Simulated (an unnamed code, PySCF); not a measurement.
Zr(OH)4 (H4O4Zr), SMILES [OH][Zr]([OH])([OH])[OH], multiplicity 1. Atoms are numbered in the order given.

```xyz
9

Zr     0.0013    -0.0016     0.0010
O      1.7310    -0.3191    -0.7865
H      2.5876    -0.4771    -1.1761
O      0.2251     0.7185     1.7742
H      0.3366     1.0760     2.6518
O     -0.9771     1.2548    -1.0839
H     -1.4622     1.8770    -1.6206
O     -0.9738    -1.6606     0.1000
H     -1.4569    -2.4821     0.1483
```
Charge 0, spin multiplicity 1.

The structure is a stationary point at PBE0-D3(BJ)/def2-SVP. The multiplicity is an assumed one; no other spin state was optimised. The isomer is the one that the SMILES or the coordinates give; other isomers of the formula were not compared. The def2 effective core potentials stand for the cores of Zr; spin–orbit coupling is left out. Other conformers were not sampled.

Two levels are set side by side: PBE-D3(BJ)/def2-SVP (unnamed code) and PBE0-D3(BJ)/def2-SVP (unnamed code). Each level has its own optimised geometry; the coordinates shown are those of the second. Frequencies come from the Hessian of PySCF at each geometry. Differences are taken from unrounded values.

```
quantity                            PBE0-D3(BJ)  PBE-D3(BJ)  PBE-D3(BJ) minus PBE0-D3(BJ)
----------------------------------  -----------  ----------  ----------------------------
mean bond length (Å)                      1.441       1.452                         0.011
bond Zr1–O2 (Å)                           1.927       1.939                         0.012
bond Zr1–O4 (Å)                           1.927       1.939                         0.012
bond Zr1–O6 (Å)                           1.927       1.939                         0.012
bond Zr1–O8 (Å)                           1.927       1.939                         0.012
bond O2–H3 (Å)                            0.954       0.964                         0.010
bond O4–H5 (Å)                            0.954       0.964                         0.010
bond O6–H7 (Å)                            0.954       0.964                         0.010
bond O8–H9 (Å)                            0.954       0.964                         0.010
highest harmonic wavenumber (cm⁻¹)         4053        3897                          -156
mean harmonic wavenumber (cm⁻¹)            1041         987                           -55
zero-point energy (kcal/mol)              31.26       29.62                         -1.64
```

GGA bonds tend to be longer and softer than those of functionals with exact exchange. Differences between two approximate levels are no errors against the true value.
